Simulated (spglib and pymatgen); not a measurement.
**Na2BHO3: one structure**

This cell was written in a non-standard basis with a shifted origin.

```yaml
crystal:
  lattice:
    - [8.68484, 3.54370, -9.95542]
    - [0.00000, 0.00000, 9.95542]
    - [0.00000, -3.54370, 9.95542]
  atoms:
    - { symbol: B, position: [0.64165, 0.62540, 0.90761] }
    - { symbol: B, position: [0.14165, 0.60776, 0.40761] }
    - { symbol: B, position: [0.91635, 0.60776, 0.68231] }
    - { symbol: B, position: [0.41635, 0.62540, 0.18231] }
    - { symbol: H, position: [0.37588, 0.59526, 0.64184] }
    - { symbol: H, position: [0.68212, 0.59526, 0.44808] }
    - { symbol: H, position: [0.87588, 0.63790, 0.14184] }
    - { symbol: H, position: [0.18212, 0.63790, 0.94808] }
    - { symbol: Na, position: [0.45150, 0.91989, 0.21746] }
    - { symbol: Na, position: [0.85106, 0.97003, 0.61702] }
    - { symbol: Na, position: [0.60650, 0.91989, 0.87246] }
    - { symbol: Na, position: [0.95150, 0.31327, 0.71746] }
    - { symbol: Na, position: [0.20694, 0.97003, 0.47290] }
    - { symbol: Na, position: [0.10650, 0.31327, 0.37246] }
    - { symbol: Na, position: [0.70694, 0.26313, 0.97290] }
    - { symbol: Na, position: [0.35106, 0.26313, 0.11702] }
    - { symbol: O, position: [0.90749, 0.74476, 0.67345] }
    - { symbol: O, position: [0.40749, 0.48840, 0.17345] }
    - { symbol: O, position: [0.54988, 0.69823, 0.31584] }
    - { symbol: O, position: [0.04988, 0.53493, 0.81584] }
    - { symbol: O, position: [0.50812, 0.69823, 0.77408] }
    - { symbol: O, position: [0.78276, 0.70355, 0.04872] }
    - { symbol: O, position: [0.00812, 0.53493, 0.27408] }
    - { symbol: O, position: [0.65051, 0.48840, 0.91647] }
    - { symbol: O, position: [0.77524, 0.52961, 0.54120] }
    - { symbol: O, position: [0.15051, 0.74476, 0.41647] }
    - { symbol: O, position: [0.28276, 0.52961, 0.54872] }
    - { symbol: O, position: [0.27524, 0.70355, 0.04120] }
```

**Question.** Determine the space group and list the independent atoms.

**Answer.** Orthorhombic, point group mmm, Pearson symbol oP28; the primitive cell holds 28 atoms. Sites, in one of the equivalent choices of origin:

Space group Pnma (No. 62); a = 8.6848 Å, b = 3.5437 Å, c = 9.9554 Å, α = β = γ = 90.00°

```
atom  site  symmetry       x       y       z
----  ----  --------  ------  ------  ------
Na      4c       .m.  0.0721  0.2500  0.6035
Na      4c       .m.  0.1725  0.2500  0.9467
B       4c       .m.  0.1374  0.2500  0.2412
H       4c       .m.  0.4031  0.2500  0.2713
O       4c       .m.  0.4962  0.2500  0.3370
O       4c       .m.  0.1285  0.2500  0.3782
O       4c       .m.  0.2709  0.2500  0.1683
```

Coordinates from mp-556125 of the Materials Project (computed, not measured). By spglib and pymatgen, symprec 0.01 Å.
